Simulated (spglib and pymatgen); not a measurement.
```
CELL_PARAMETERS angstrom
     -2.14472     2.14472     9.58140
      2.14472    -2.14472     9.58140
      2.14472     2.14472    -9.58140
ATOMIC_POSITIONS crystal
  Nd 0.37469 0.37469 0.00000
  Nd 0.62531 0.62531 0.00000
  P  0.06985 0.06985 0.00000
  P  0.93015 0.93015 0.00000
  P  0.75000 0.25000 0.50000
  P  0.25000 0.75000 0.50000
  Pt 0.19384 0.19384 0.00000
  Pt 0.80616 0.80616 0.00000
  Pt 0.50000 0.00000 0.50000
  Pt 0.00000 0.50000 0.50000
```

Task: Compute the reciprocal basis b1, b2, b3 (a_i·b_j = 2π δ_ij).

Result: rows in 1/Å:
```
0.0000  1.4648  0.3279
1.4648  0.0000  0.3279
1.4648  1.4648  0.0000
```

Zone volume 1.407 Å⁻³.

Task: How many irreducible k-points remain of a Γ-centred 11×11×11 mesh, with time reversal?

Result: 126 of 1331.

Coordinates from mp-1205673 of the Materials Project (computed, not measured). Analysis: spglib and pymatgen, 0.01 Å.
